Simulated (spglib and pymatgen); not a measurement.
Simulated powder pattern, Fe Kα, λ = 1.93735 Å (kinematic, ideal powder, no thermal factors, no anomalous dispersion; the 14 strongest lines at most, above 1 %, up to 2θ = 90°):

```csv
2θ (°),I/Imax (%)
18.55,9.2
35.95,6.4
37.61,100
43.71,36
57.83,2.2
63.53,41
66.81,1.7
75.21,1.2
76.23,43
80.29,12
83.30,1.6
```

Question: To which candidate does the pattern belong?
A) Nd3TaO7, Cmcm (No. 63), a = 10.9669 Å, b = 7.5005 Å, c = 7.6752 Å, α = β = γ = 90.00°
B) Eu2Ta2O7, Cmcm (No. 63), a = 3.9848 Å, b = 27.3563 Å, c = 5.7112 Å, α = β = γ = 90.00°
C) Ta2CrO6, P4₂/mnm (No. 136), a = b = 4.6986 Å, c = 9.1297 Å, α = β = γ = 90.00°
D) Ta2Cd2O7, Fd-3m, origin choice 1 (No. 227), a = b = c = 10.4095 Å, α = β = γ = 90.00°

Answer: D, Ta2Cd2O7, Fd-3m, origin choice 1 (No. 227), a = b = c = 10.4095 Å, α = β = γ = 90.00°

Other candidates: Ta2CrO6, DFT-relaxed, Materials Project mp-21512; Eu2Ta2O7, DFT-relaxed, Materials Project mp-1191288; Nd3TaO7, DFT-relaxed, Materials Project mp-1192039.

Structure: Materials Project mp-5548, relaxed with DFT. Analysis: spglib and pymatgen, 0.01 Å.
